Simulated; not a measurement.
A self-consistent single point of AlCr2C (P6_3/mmc, 8 atoms in the cell) with the unnamed code

Computed with PBE (plane waves, PAW; the unnamed code).

The input file:

Input for a build of the unnamed code from before 0.2:
```yaml
# AlCr2C
crystal:
  lattice:
    - [2.782724, 0.000000, 0.000000]
    - [-1.391362, 2.409909, 0.000000]
    - [0.000000, 0.000000, 12.412349]
  atoms:
    - { symbol: Al, position: [0.666667, 0.333333, 0.250000] }
    - { symbol: Al, position: [0.333333, 0.666667, 0.750000] }
    - { symbol: Cr, position: [0.333333, 0.666667, 0.414940] }
    - { symbol: Cr, position: [0.666667, 0.333333, 0.585060] }
    - { symbol: Cr, position: [0.666667, 0.333333, 0.914940] }
    - { symbol: Cr, position: [0.333333, 0.666667, 0.085060] }
    - { symbol: C, position: [0.000000, 0.000000, 0.500000] }
    - { symbol: C, position: [0.000000, 0.000000, 0.000000] }
kpoints:
  mp_grid: { grid: [9, 9, 2] }
hamiltonian:
  xc: pbe
  pseudopotentials: { kind: paw }
scf:
  occupations: { method: fermi_dirac, width: 0.136 }
output:
  forces: true
  eigenvalues: true
  stress: true
```

Output (repeated stretches shortened):

```
WARN the atoms were moved onto the symmetric positions of the space group found under crystal.symmetry.tolerance 1.0e-5 (fractional …
WARN basis.ecutwfc = 420 eV, the default
WARN dft: RAYON_NUM_THREADS=1 ignored (pool sized by the plan → 1); use --threads N
scf.n_bands auto-derived: 44 (N_el = 70.0; filled up to band 35; 43 by the electrons, moments and atoms)
Pseudopotentials: kind: paw
Pseudopotential: Al, paw, valence charge 3
Pseudopotential: Cr, paw, valence charge 14
Pseudopotential: C, paw, valence charge 4
Crystal: 8 atoms, lattice volume = 83.239 Å³
Basis set: ecut = 420 eV, 1649 PW (Γ), exchange–correlation on 40×40×180 points (8 copies of the dense FFT grid, shifted against one another)
Bands: 44, of which v1, the nominal top of the filled ones, is band 35 counted from 1 (34 counted from 0)
Symmetry: 24 space group operations
Space group: P63/mmc (ITA 194), of the structure as read, at distance tolerance 4.4e-5 Å
k-points: 24 of 162
Initial density: superposition of atomic densities (neutral atoms: chi_scale 0, normalization atom), corrected by the library's trained network
Initial wavefunctions: pseudopotential atomic-orbital guess
Eigensolver: davidson
Functional: x = pbe(κ = 0.804, μ = 0.2195149727645171), c = pbe(β = 0.06672455060314922)
SCF iter   1: F=—  HF=-15089.289250 eV  |F-HF|=—  |Δ(HF+E_count)|=         —  Δρ=8.53e-3  dr2=4.25e-2  ethr=1.77e-3  ⟨swp⟩=5.5  Hψ=3826  notcnv=0
all-band conjugate gradients solve this SCF's bands
preconditioner: auto → Kerker (q_TF=auto, 2.651 Å⁻¹)
SCF iter   2: F=—  HF=-15089.284712 eV  |F-HF|=—  |Δ(HF+E_count)|=   4.54e-3  Δρ=4.29e-3  dr2=1.09e-2  ethr=6.08e-5  ⟨swp⟩=1.2  Hψ=1253  notcnv=0
SCF iter   3: F=—  HF=-15089.283673 eV  |F-HF|=—  |Δ(HF+E_count)|=   1.04e-3  Δρ=1.02e-3  dr2=1.50e-3  ethr=1.56e-5  ⟨swp⟩=1.6  Hψ=1152  notcnv=0
SCF iter   4: F=—  HF=-15089.283448 eV  |F-HF|=—  |Δ(HF+E_count)|=   2.25e-4  Δρ=3.29e-4  dr2=1.37e-4  ethr=2.14e-6  ⟨swp⟩=2.1  Hψ=1366  notcnv=0
SCF iter   5: F=—  HF=-15089.283417 eV  |F-HF|=—  |Δ(HF+E_count)|=   3.13e-5  Δρ=1.23e-4  dr2=1.72e-5  ethr=1.96e-7  ⟨swp⟩=2.0  Hψ=1452  notcnv=0
SCF iter   6: F=—  HF=-15089.283362 eV  |F-HF|=—  |Δ(HF+E_count)|=   5.45e-5  Δρ=3.90e-5  dr2=1.65e-6  ethr=2.45e-8  ⟨swp⟩=2.3  Hψ=1411  notcnv=0
SCF iter   7: F=-15089.283362 eV  HF=-15089.283362 eV  |F-HF|=2.06e-8  |Δ(HF+E_count)|=   1.09e-7  Δρ=7.70e-6  dr2=3.30e-8  ethr=1.43e-10  ⟨swp⟩=3.2  Hψ=3760  notcnv=0
SCF 1 converged in 7 iterations: F = -15089.283362 eV  dr2 = 3.30e-8
SCF converged after 7 iterations
Free energy (F): -15089.283362 eV
Harris-Foulkes:  -15089.283362 eV  (|F-HF|=2.06e-8)
Internal energy: -15088.905110 eV  (E = F + TS)
E sigma→0 (E₀):  -15089.094236 eV
Entropy (-TS):   -0.378252 eV (-47.282 meV/atom)
Fermi energy:    15.951045 eV
--- Per-component energies (eV) ---
  E_band       = -665.893529
  E_kinetic    = 1618.608913
  E_local      = -8374.857531  (includes V_loc(G=0)·N_el)
  E_nonlocal   = 392.132995
  E_hartree    = 3791.257826
  E_xc         = -743.856985
  E_vxc        = -902.707384  (∫ρ·V_xc dr)
  E_paw        = -5915.374441  (= ΣΔE_a)
  E_vpaw       = -981.598233  (= ΣTr[D̂ρ^β])
  E_aug_tail   = 0.001393  (compensation charges beyond the density's cutoff)
  E_ewald      = -5856.817280
  E_smearing   = -0.378252  (= −TS)
  E_closure    = -0.000000  (closes the sum)
  Σ components = -15089.283362   (vs F -15089.283362, Δ=0.00e0)
--- Forces (eV/Å), atoms counted from 1 ---
  atom   1  Al    -0.00000000    -0.00000000     0.00000000
  atom   2  Al    -0.00000000     0.00000000     0.00000000
  atom   3  Cr     0.00000000     0.00000000    -0.53970088
  atom   4  Cr    -0.00000000    -0.00000000     0.53970088
  atom   5  Cr     0.00000000    -0.00000000    -0.53970088
  atom   6  Cr    -0.00000000     0.00000000     0.53970088
  atom   7  C      0.00000000     0.00000000     0.00000000
  atom   8  C      0.00000000    -0.00000000     0.00000000
  max |Σ_I F_I| component: 1.11e-16 eV/Å
--- Stress (GPa, compression-positive) ---
       15.467665       0.000000       0.000000
        0.000000      15.467665       0.000000
        0.000000       0.000000      17.373801
  P = ⅓ Tr σ = 16.1030 GPa (161.030 kbar)
  The stress holds the Pulay correction. Without it, at fixed plane waves, as pw.x and ABINIT print it: P = 15.8738 GPa
--- Band table (eV; the first three rows and the last of 24) ---
  k-point 0: bands = ["-55.9290", "-55.9289", "-55.8629", "-55.8628", "-27.4395", "-27.4374", "-27.1732", "-27.1732", "-27.1732", "-27.1732", "-27.1278", "-27.1278", "-27.1277", "-27.1277", "-27.0852", "-27.0829", "2.2087", "2.3207", "6.0446", [...]
  k-point 1: bands = ["-55.9290", "-55.9290", "-55.8629", "-55.8629", "-27.4385", "-27.4385", "-27.1732", "-27.1732", "-27.1732", "-27.1732", "-27.1278", "-27.1278", "-27.1278", "-27.1278", "-27.0841", "-27.0841", "2.2628", "2.2628", "6.3766", [...]
  k-point 2: bands = ["-55.9218", "-55.9217", "-55.8591", "-55.8590", "-27.4309", "-27.4290", "-27.2211", "-27.2209", "-27.1875", "-27.1875", "-27.1596", "-27.1594", "-27.1321", "-27.1321", "-27.0815", "-27.0796", "2.4360", "2.5336", "6.3547", [...]
  k-point 23: bands = ["-55.8427", "-55.8427", "-55.8427", "-55.8427", "-27.4653", "-27.4653", "-27.4273", "-27.4273", "-27.4273", "-27.4273", "-27.3303", "-27.3303", "-27.1461", "-27.1461", "-27.1452", "-27.1452", "4.6080", "4.6080", "9.8832", [...]
```

The run converged in 7 iterations.

The starting cell comes from a database of computed structures (which also holds hypothetical and non-ambient phases and stackings), without a prior relaxation at this level. Its lattice was rescaled by a random factor within 2.5 % of one. Spin polarisation is off. With a pressure of about 16 GPa the cell is away from its equilibrium volume at this level. The unnamed code's pressure includes its estimate of the finite-basis (Pulay) stress.
